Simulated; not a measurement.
Species: C$_{3}$H$_{8}$ClGe, net charge 0, doublet state. It need not be the lowest isomer of its formula. 
Coordinates optimised at B3LYP-D3(BJ)/def2-TZVP:
```xyz
13

C     -0.8007     1.6055    -0.9996
Ge    -0.0711    -0.0305    -0.2967
C      1.6372    -0.4914    -1.1258
C     -1.3790    -1.4823    -0.3010
Cl     0.3854     0.3510     1.8313
H     -1.8574     1.8358    -0.9349
H     -0.1685     2.3906    -1.3967
H      2.0655    -1.3617    -0.6304
H      1.4911    -0.7173    -2.1828
H      2.3308     0.3432    -1.0328
H     -1.6413    -1.7463    -1.3263
H     -2.2789    -1.1712     0.2277
H     -0.9625    -2.3564     0.1976
```
Charge 0, spin multiplicity 2.

Basis-set convergence of Hartree-Fock and MP2 correlation energies (hartree) with the program. Valence correlation only, unless marked. Open shells are spin-unrestricted. Spin-orbit coupling is left out. Frozen are the shells of the preceding noble gas and the d and f shells that filled before the atom's block. Non-relativistic.

| basis | functions | E(HF) | E(corr, MP2) |
|---|---|---|---|
| def2-SVP | 132 | -2652.66116 | -0.62845 |
| def2-TZVPP | 295 | -2653.21773 | -0.80250 |
| def2-QZVPP | 570 | -2653.27736 | -0.86217 |

Extrapolating the two largest sets (X = 3 and 4) as X^-3: E(corr) = (64·(-0.86217) - 27·(-0.80250))/37 = -0.9057 Eh, an estimate of the basis-set limit. The largest set recovers 95.2 % of it, the smallest 69.4 %.
